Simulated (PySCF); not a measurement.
Gas-phase reaction: 3 CH3I + I2 → 5 HI + C3H4 (allene)

Computed with PySCF (xtb for GFN2) and rigid-rotor harmonic-oscillator thermochemistry at 1 bar. † marks an energy on the PBE0/def2-TZVP geometry and frequencies; other levels use their own. All species are closed-shell singlets. B3LYP is the form with VWN-RPA correlation. I: scalar-relativistic def2 core potential, no spin-orbit coupling. The harmonic model lacks anharmonicity and excited electronic states, which grow with temperature; levels with a mode under 35 cm⁻¹ are left out.

ΔH° and ΔS° at 298 K: B3LYP/def2-TZVP† 178 kJ, 254 J/K; BLYP/def2-TZVP† 159 kJ, 254 J/K; GFN2-xTB 130 kJ, 256 J/K; HF/def2-TZVP† 167 kJ, 254 J/K; M06-2X/def2-TZVP† 222 kJ, 254 J/K.

**Question.** With the heat capacities included, give log10 K (1 bar) at 600, 800, 1200, 2000, 2500 K from B3LYP/def2-TZVP†, BLYP/def2-TZVP†, GFN2-xTB, HF/def2-TZVP†, M06-2X/def2-TZVP†.

**Answer.** 
| T (K) | B3LYP/def2-TZVP† | BLYP/def2-TZVP† | GFN2-xTB | HF/def2-TZVP† | M06-2X/def2-TZVP† |
|---|---|---|---|---|---|
| 600 | -1.9 | -0.2 | 2.3 | -1.0 | -5.8 |
| 800 | 2.1 | 3.4 | 5.4 | 2.8 | -0.7 |
| 1200 | 6.2 | 7.1 | 8.5 | 6.7 | 4.3 |
| 2000 | 9.5 | 10.0 | 10.9 | 9.8 | 8.3 |
| 2500 | 10.4 | 10.9 | 11.6 | 10.7 | 9.5 |
